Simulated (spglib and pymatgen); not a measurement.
# La$_{3}$(P$_{3}$Pd$_{10}$)$_{2}$: a form to analyse

This cell was written in a non-standard basis with a shifted origin.

```xyz
29
Lattice="-6.1715 0.0000 6.1715 6.1715 0.0000 6.1715 -6.1715 6.1715 0.0000" Properties=species:S:1:pos:R:3 pbc="T T T"
La    -1.8647     3.4709     5.6995
La     1.2210     0.3851     2.6137
La    -8.0362     3.4709     5.6995
P     -1.6975     0.3851     8.7852
P     -4.9505     3.6381     8.7852
P     -4.9505     3.3036     2.6137
P     -4.9505     0.3851     5.5322
P      1.2210     0.3851     5.8667
P     -2.0320     0.3851     2.6137
Pd    -0.9222     4.4134     8.7852
Pd    -0.1835     1.7896    10.1897
Pd    -3.5460     1.7896     4.0182
Pd    -6.3550     5.1521     7.3807
Pd     1.2210     4.4134     6.6420
Pd    -3.5460     5.1521     7.3807
Pd    -0.1835     1.7896     7.3807
Pd    -3.5460     5.1521    10.1897
Pd     3.3643     0.3851     4.7569
Pd    -4.9505     4.4134     4.7569
Pd     1.2210     2.5283     4.7569
Pd    -0.9222     2.5283     2.6137
Pd    -4.9505     2.5283     6.6420
Pd    -2.8072     4.4134     2.6137
Pd     5.2493     0.3851     6.6420
Pd    -2.8072     2.5283     8.7852
Pd    -2.8072     0.3851     6.6420
Pd     2.6255     1.7896     7.3807
Pd    -0.9222     0.3851     4.7569
Pd    -6.3550     5.1521    10.1897
```

Reduce this cell to its standard setting and name the space group.

Cubic, point group m-3m, Pearson symbol cF116; the primitive cell holds 29 atoms. Sites, in one of the equivalent choices of origin:

Space group Fm-3m (No. 225); a = 12.3430 Å, b = 12.3430 Å, c = 12.3430 Å, α = 90.00°, β = 90.00°, γ = 90.00°

```
atom  site  symmetry       x       y       z
----  ----  --------  ------  ------  ------
La      8c      -43m  0.2500  0.2500  0.2500
La      4a      m-3m  0.0000  0.0000  0.0000
P      24e      4m.m  0.0000  0.0000  0.2635
Pd     32f       .3m  0.3862  0.3862  0.3862
Pd     48h      m.m2  0.0000  0.1736  0.1736
```

Structure: Materials Project mp-1211429, relaxed with DFT. By spglib and pymatgen, symprec 0.01 Å.
